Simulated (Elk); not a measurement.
**LiMnTe2: cost and accuracy of all numerical settings together**

Aim: see how far moments and order energies of LiMnTe2 move with all numerical settings together, and what each rung costs.

Program: Elk 11.2.3 (patched build). Level of theory: PBE with U = 3.20 eV on Mn d; all-electron APW+lo, Dirac cores, scalar-relativistic bands. Results are calculated unless marked as measured.

**1. The starting structure**

It takes space group P3m1 (No. 156, trigonal). The conventional cell has a = 4.241 Å, b = 4.241 Å, c = 7.213 Å, α = 90.00°, β = 90.00°, γ = 120.00°. Li has 6 Te at 2.84 to 3.21 Å nearest. Nearest to Mn lie 4 Te at 2.54 to 2.71 Å. Nearest to Te lie 1 Mn at 2.54 Å and 3 Li at 2.84 Å. Nearest to Te lie 3 Mn at 2.71 Å and 3 Li at 3.21 Å. Farther neighbours and most contacts between anions are not listed.

The cell comes from a database of computed structures and need not be the stable phase.

**2. Rung 1 (rgkmax 5, mesh 2×2×1), start ferro +**

Several settings change at once from rung to rung, from a quick look to a careful run; the headings and inputs name them.

Moments are seeded by fields in the spheres (the last three columns under atoms), set against the wanted direction and reduced each loop.

File elk.in:

```
tasks
  0

xctype
  20

rgkmax
  5.0

nempty
  4

swidth
  0.002

reducebf
  0.6

epsengy
  1e-05

maxscl
  100

lmaxi
  2

lmaxapw
  6

lmaxo
  4

gmaxvr
  10.0

spinpol
  .true.

sppath
  './'

avec
  8.01371610441 0.00000000000 0.00000000000
  -4.00685805230 6.94008172524 0.00000000000
  0.00000000000 0.00000000000 13.63152617191

atoms
  3
  'Li.in'
  1
  0.0000000000 0.0000000000 0.7969710000   0.000000 0.000000 0.000000
  'Mn.in'
  1
  0.3333333300 0.6666666700 0.3487700000   0.000000 0.000000 -0.450000
  'Te.in'
  2
  0.3333333300 0.6666666700 0.9973020000   0.000000 0.000000 0.000000
  0.6666666700 0.3333333300 0.5096570000   0.000000 0.000000 0.000000

ngridk
  2 2 1

dft+u
  1 1
  2 2 0.117598 0.000000
```

Command:

```
> OMP_NUM_THREADS=4 elk
```

Numbers of over 12 decimals in the logs are rounded to 6 here.

Output:

```text
Warning(init1): few empty states an atom for a second variation :    4.000000000
 they are its basis, with spin, DFT+U, afieldc (12 by default), in Hartree-Fock and RDMFT; 30 and more for pressures
Warning(gndstate): core states of species 3 leak from the muffin-tin :   0.8607200534E-03
Warning(gndstate): forces or DFT+U at lmaxo under 8 : 4
  [figures from our tests cut]: type lmaxo 8 and lmaxapw 10

--- INFO.OUT ---
┌─────────────────────────┐
│ Elk code version 11.2.3 │
└─────────────────────────┘

All units are atomic (Hartree, Bohr, etc.)

┌─────────────────────────────────────────────────┐
│ Ground-state run starting from atomic densities │
└─────────────────────────────────────────────────┘

Lattice vectors :
   8.013716104       0.000000000       0.000000000
  -4.006858052       6.940081725       0.000000000
   0.000000000       0.000000000       13.63152617

Species : 1 (Li)
 parameters loaded from : Li.in
 name : lithium
 nuclear charge    :   -3.000000000
 electronic charge :    3.000000000
 atomic mass :    12652.66898
 muffin-tin radius :    1.800000000
 number of radial points in muffin-tin :    593
 inner part over the whole radius :   0.9806707936E-02
 number on inner part of muffin-tin    :    401
 approximate nuclear radius :   0.4000070961E-04
 number of mesh points to nuclear radius :    148
 atomic positions (lattice), magnetic fields (Cartesian) :
  1 :   0.00000000  0.00000000  0.00000000    0.00000000  0.00000000  0.00000000

Species : 2 (Mn)
 parameters loaded from : Mn.in
 name : manganese
 nuclear charge    :   -25.00000000
 electronic charge :    25.00000000
 atomic mass :    100145.9370
 muffin-tin radius :    2.275701715
 number of radial points in muffin-tin :    993
 inner part over the whole radius :   0.9954001689E-02
 number on inner part of muffin-tin    :    699
 approximate nuclear radius :   0.7074591925E-04
 number of mesh points to nuclear radius :    331
 atomic positions (lattice), magnetic fields (Cartesian) :
  1 :   0.33333333  0.66666667  0.55179900    0.00000000  0.00000000 -0.45000000

Species : 3 (Te)
 parameters loaded from : Te.in
 name : tellurium
 nuclear charge    :   -52.00000000
 electronic charge :    52.00000000
 atomic mass :    232600.5708
 muffin-tin radius :    2.465343525
 number of radial points in muffin-tin :   1193
 inner part over the whole radius :   0.9877053156E-02
 number on inner part of muffin-tin    :    849
 approximate nuclear radius :   0.8944870508E-04
 number of mesh points to nuclear radius :    431
 atomic positions (lattice), magnetic fields (Cartesian) :
  1 :   0.33333333  0.66666667  0.20033100    0.00000000  0.00000000  0.00000000
  2 :   0.66666667  0.33333333  0.71268600    0.00000000  0.00000000  0.00000000

Total number of atoms per unit cell :    4
Total muffin-tin volume :    199.3267683
 ratio of muffin-tin to unit cell volume :   0.2629193841

Spin treatment :
 spin-polarised
 global magnetic field (Cartesian) :    0.000000000       0.000000000       0.000000000
 collinear magnetisation in z-direction

Number of Bravais lattice symmetries :   24
Number of crystal symmetries         :    6
Crystal has no inversion symmetry
Complex Hermitian eigensolver will be used

k-point grid :      2     2     1
k-point offset :    0.000000000       0.000000000       0.000000000
k-point set is reduced with full crystal symmetry group
Total number of k-points :        2

Muffin-tin radius times maximum |G+k| :    5.000000000
 using average radius
Maximum |G+k| for APW functions       :    2.220645868
Maximum (1/2)|G+k|²                   :    2.465634036
Maximum |G| for potential and density :    10.00000000
Constant for pseudocharge density :    6
 order of it for each species :   11  11  11
 order of it for pair densities of each species (exact exchange by exxq0 0: 11) :    3   4   4
Radial integration step length :    1

G-vector grid sizes :     27    27    45
Number of G-vectors :    12781

Maximum angular momentum used for
 APW functions            :    6
 outer part of muffin-tin :    4
 inner part of muffin-tin :    2

Number of empty states         :     16
Total number of valence states :     84
Total number of core states    :     82

Third-order local-orbitals added for an l without core states : T
Total number of local-orbitals :     62

Exchange-correlation functional :     20     0     0
 Perdew-Burke-Ernzerhof, Phys. Rev. Lett. 77, 3865 (1996)
 gradient requirement :    1
 generalised gradient approximation (GGA)

DFT+U calculation
 fully localised limit (FLL)
 see Phys. Rev. B 52, R5467 (1995)
 species : 2 (Mn), l = 2, U =   0.11759800, J =   0.00000000

Smearing type :    3
 Fermi-Dirac
Smearing width :   0.2000000000E-02
Effective electronic temperature (K) :    631.5500496

Mixing type :    3
 Broyden mixing, J. Phys. A: Math. Gen. 17, L317 (1984)

Kohn-Sham potential initialised from atomic data

┌──────────────────────────────┐
│ Self-consistent loop started │
└──────────────────────────────┘

┌─────────────────┐
│ Loop number : 1 │
└─────────────────┘

Energies :
 Fermi                       :     0.54330998934852E-01
 sum of occupied eigenvalues :     -8954.2122142156
 electron kinetic            :      15559.125782165
 core electron kinetic       :      15095.162748534
 Coulomb                     :     -29912.692941279
 Coulomb potential           :     -23970.742811686
 nuclear-nuclear             :     -1286.7036767402
 electron-nuclear            :     -33303.173646774
 Hartree                     :      4677.1843822350
 Madelung                    :     -17927.321535436
 xc potential                :     -542.45422303732
 xc effective B-field        :    -0.161553
 external B-field            :      0.000000
 exchange                    :     -399.97811531217
 correlation                 :     -6.815639
 DFT+U                       :     0.212066
 electron entropic           :    -0.21226888139871E-02
 total energy                :     -14760.150969887
 (external B-field energy excluded from total)

Density of states at Fermi energy :    156.8211411
 (states/Hartree/unit cell)

Estimated indirect band gap :   0.5181496615E-02
 from k-point 2 to k-point 2
Estimated direct band gap   :   0.5181496615E-02
 at k-point 2

Charges :
 core                        :    82.00000000
 valence                     :    50.00000000
 interstitial                :    7.418290823
 muffin-tins (core leakage)
  species : 1 (Li)
   atom 1                    :    2.093461922     (   0.000000000    )
  species : 2 (Mn)
   atom 1                    :    23.73099073     ( -0.2216150445E-06)
  species : 3 (Te)
   atom 1                    :    49.47869115     (  0.8662428326E-03)
   atom 2                    :    49.27856538     (  0.8710672445E-03)
 total in muffin-tins        :    124.5817092
 total calculated charge     :    131.9956765
 total charge                :    132.0000000
 error                       :   0.4323500115E-02

Moments :
 interstitial                :   0.2967047112
 muffin-tins
  species : 1 (Li)
   atom 1                    :   0.2229269406E-02
  species : 2 (Mn)
   atom 1                    :    2.857474555
  species : 3 (Te)
   atom 1                    :  -0.1146234999E-01
   atom 2                    :  -0.5625838807E-01
 total in muffin-tins        :    2.791983087
 total moment                :    3.088687798

[... earlier loops left out ...]

┌──────────────────┐
│ Loop number : 28 │
└──────────────────┘

Energies :
 Fermi                       :     0.129265
 sum of occupied eigenvalues :     -8943.7688311916
 electron kinetic            :      15556.925344423
 core electron kinetic       :      15093.724946516
 Coulomb                     :     -29910.286947955
 Coulomb potential           :     -23970.334151042
 nuclear-nuclear             :     -1286.7036767402
 electron-nuclear            :     -33298.639235854
 Hartree                     :      4675.0559646393
 Madelung                    :     -17925.119872433
 xc potential                :     -530.02051598057
 xc effective B-field        :    -0.339508
 external B-field            :      0.000000
 exchange                    :     -399.83632609167
 correlation                 :     -6.799195
 DFT+U                       :     0.227397
 electron entropic           :    -0.10666316951241E-02
 total energy                :     -14759.770794349
 (external B-field energy excluded from total)

Density of states at Fermi energy :    89.23123138
 (states/Hartree/unit cell)

Estimated indirect band gap :   0.8194252943E-02
 from k-point 2 to k-point 1
Estimated direct band gap   :   0.1845407758E-01
 at k-point 1

Charges :
 core                        :    82.00000000
 valence                     :    50.00000000
 interstitial                :    7.480489651
 muffin-tins (core leakage)
  species : 1 (Li)
   atom 1                    :    2.091184767     (   0.000000000    )
  species : 2 (Mn)
   atom 1                    :    23.23284297     ( -0.2216150179E-06)
  species : 3 (Te)
   atom 1                    :    49.56659769     (  0.8565968609E-03)
   atom 2                    :    49.62888492     (  0.8607200534E-03)
 total in muffin-tins        :    124.5195103
 total calculated charge     :    131.9961129
 total charge                :    132.0000000
 error                       :   0.3887116250E-02

Moments :
 interstitial                :   0.2818064155
 muffin-tins
  species : 1 (Li)
   atom 1                    :  -0.3128303398E-02
  species : 2 (Mn)
   atom 1                    :    4.092761879
  species : 3 (Te)
   atom 1                    :  -0.3155943788
   atom 2                    :  -0.5454620565E-01
 total in muffin-tins        :    3.719492991
 total moment                :    4.001299406

┌──────────────────────────────┐
│ Self-consistent loop stopped │
└──────────────────────────────┘

Warning : core states of species 3 leak from the muffin-tin :   0.8607200534E-03

Warning : forces or DFT+U at lmaxo under 8 : 4

Wrote STATE.OUT
```

Run time: 12 s. Hardware: 4 threads of Arm Neoverse V1, shared host; peak memory 0.18 GiB.

Spin moment in the muffin-tin sphere by atom:

```
atom  spin moment in the muffin-tin sphere (μB)
 Li1                                       0.00
 Mn2                                       4.09
 Te3                                      -0.32
 Te4                                      -0.05
```

This step gave:

- magnetization: 4.001 μB
- final state: ferromagnetic

After 28 cycles the largest moment stands at 4.09 μB.

**3. Rung 2 (rgkmax 6, mesh 4×4×2), start ferro +**

elk.in, as its differences from that of step 2:

```diff
@@ -7,6 +7,6 @@
 rgkmax
-  5.0
+  6.0
 
 nempty
-  4
+  6
 
@@ -31,6 +31,6 @@
 lmaxo
-  4
+  6
 
 gmaxvr
-  10.0
+  12.0
 
@@ -61,3 +61,3 @@
 ngridk
-  2 2 1
+  4 4 2
```

Command:

```
> OMP_NUM_THREADS=4 elk
```

Output:

```text
Warning(init1): few empty states an atom for a second variation :    6.000000000
 they are its basis, with spin, DFT+U, afieldc (12 by default), in Hartree-Fock and RDMFT; 30 and more for pressures
Warning(gndstate): core states of species 3 leak from the muffin-tin :   0.8548875319E-03
Warning(gndstate): forces or DFT+U at lmaxo under 8 : 6
  [figures from our tests cut]: type lmaxo 8 and lmaxapw 10

--- INFO.OUT ---
┌─────────────────────────┐
│ Elk code version 11.2.3 │
└─────────────────────────┘

All units are atomic (Hartree, Bohr, etc.)

┌─────────────────────────────────────────────────┐
│ Ground-state run starting from atomic densities │
└─────────────────────────────────────────────────┘

Lattice vectors :
   8.013716104       0.000000000       0.000000000
  -4.006858052       6.940081725       0.000000000
   0.000000000       0.000000000       13.63152617

Species : 1 (Li)
 muffin-tin radius :    1.800000000
 atomic positions (lattice), magnetic fields (Cartesian) :
  1 :   0.00000000  0.00000000  0.00000000    0.00000000  0.00000000  0.00000000

Species : 2 (Mn)
 muffin-tin radius :    2.275701715
 atomic positions (lattice), magnetic fields (Cartesian) :
  1 :   0.33333333  0.66666667  0.55179900    0.00000000  0.00000000 -0.45000000

Species : 3 (Te)
 muffin-tin radius :    2.465343525
 atomic positions (lattice), magnetic fields (Cartesian) :
  1 :   0.33333333  0.66666667  0.20033100    0.00000000  0.00000000  0.00000000
  2 :   0.66666667  0.33333333  0.71268600    0.00000000  0.00000000  0.00000000

Total number of atoms per unit cell :    4
Total muffin-tin volume :    199.3267683
 ratio of muffin-tin to unit cell volume :   0.2629193841

Spin treatment :
 spin-polarised
[...]
Hartree                     :      4674.1167824184
 Madelung                    :     -17925.117703644
 xc potential                :     -529.95297493738
 xc effective B-field        :    -0.353614
 external B-field            :      0.000000
 exchange                    :     -399.80233467789
 correlation                 :     -6.798595
 DFT+U                       :     0.237611
 electron entropic           :    -0.47055449372361E-03
 total energy                :     -14759.932225886
 (external B-field energy excluded from total)

Density of states at Fermi energy :    32.20603190
 (states/Hartree/unit cell)

Estimated indirect band gap :   0.8727384125E-02
 from k-point 8 to k-point 1
Estimated direct band gap   :   0.1376938647E-01
 at k-point 4

Charges :
 core                        :    82.00000000
 valence                     :    50.00000000
 interstitial                :    7.403701852
 muffin-tins (core leakage)
  species : 1 (Li)
   atom 1                    :    2.098480494     (   0.000000000    )
  species : 2 (Mn)
   atom 1                    :    23.29455926     ( -0.2216156467E-06)
  species : 3 (Te)
   atom 1                    :    49.56813230     (  0.8500200839E-03)
   atom 2                    :    49.63512609     (  0.8548875319E-03)
 total in muffin-tins        :    124.5962981
 total calculated charge     :    131.9981049
 total charge                :    132.0000000
 error                       :   0.1895146881E-02

Moments :
 interstitial                :   0.2807819138
 muffin-tins
  species : 1 (Li)
   atom 1                    :   0.2263151916E-02
  species : 2 (Mn)
   atom 1                    :    4.239695627
  species : 3 (Te)
   atom 1                    :  -0.2099171750
   atom 2                    :  -0.9319371739E-01
 total in muffin-tins        :    3.938847886
 total moment                :    4.219629800

┌──────────────────────────────┐
│ Self-consistent loop stopped │
└──────────────────────────────┘

Warning : core states of species 3 leak from the muffin-tin :   0.8548875319E-03

Warning : forces or DFT+U at lmaxo under 8 : 6

Wrote STATE.OUT
```

Wall time 80 s (4 threads); peak memory 0.38 GiB; 4.1 min of CPU time.

Spin moment in the muffin-tin sphere by atom:

| atom | spin moment in the muffin-tin sphere (μB) |
| --- | --- |
| Li1 | 0.00 |
| Mn2 | 4.24 |
| Te3 | -0.21 |
| Te4 | -0.09 |

Read from the output:

```
magnetization : 4.220 μB
final state   : ferromagnetic
```

The largest moment moves by +0.15 μB from rung 1, at 8.7 times its CPU time.

**4. Rung 3 (rgkmax 7, mesh 6×6×6), start ferro +**

elk.in, as its differences from that of step 3:

```diff
@@ -7,6 +7,6 @@
 rgkmax
-  6.0
+  7.0
 
 nempty
-  6
+  10
 
@@ -28,3 +28,3 @@
 lmaxapw
-  6
+  8
 
@@ -61,3 +61,3 @@
 ngridk
-  4 4 2
+  6 6 6
```

Command:

```
> OMP_NUM_THREADS=4 elk
```

Output:

```text
Warning(init1): few empty states an atom for a second variation :    10.00000000
 they are its basis, with spin, DFT+U, afieldc (12 by default), in Hartree-Fock and RDMFT; 30 and more for pressures
Warning(gndstate): core states of species 3 leak from the muffin-tin :   0.8536063882E-03
Warning(gndstate): forces or DFT+U at lmaxo under 8 : 6
  [figures from our tests cut]: type lmaxo 8 and lmaxapw 10

--- INFO.OUT ---
┌─────────────────────────┐
│ Elk code version 11.2.3 │
└─────────────────────────┘

[...]
Moments :
 interstitial                :   0.2475663360
 muffin-tins
  species : 1 (Li)
   atom 1                    :   0.1545230134E-02
  species : 2 (Mn)
   atom 1                    :    4.293272405
  species : 3 (Te)
   atom 1                    :  -0.2094826483
   atom 2                    :  -0.9634091714E-01
 total in muffin-tins        :    3.988994070
 total moment                :    4.236560406

┌──────────────────────────────┐
│ Self-consistent loop stopped │
└──────────────────────────────┘

Warning : core states of species 3 leak from the muffin-tin :   0.8536063882E-03

Warning : forces or DFT+U at lmaxo under 8 : 6

Wrote STATE.OUT

[key lines of the parts left out:]
total energy                :     -14759.977230912
```

It took 7.7 min on 4 threads; peak memory 0.47 GiB.

Read from the output:

```
magnetization  : 4.237 μB
final state    : ferromagnetic
largest moment : 4.293 μB
```

The largest moment moves by +0.05 μB from rung 2, at 7.0 times its CPU time.

(Continued in part 2 of 2.)

[Logs and program files are shortened in this print: banners, set-up blocks, solver, clock and traceback lines can be left out without a mark of their own.]

[Logs are printed without paths, hosts, clocks, repeated set-up lines and the standing remarks that a program may print on its own settings, such as how far it seeks lower states.]

[Hosts, paths, dates, database ids (printed as entryN), source tags and the programs' standing remarks are cut or masked in the printed files.]

[Where a cell is said to come from a database of computed structures, the database is the Materials Project.]
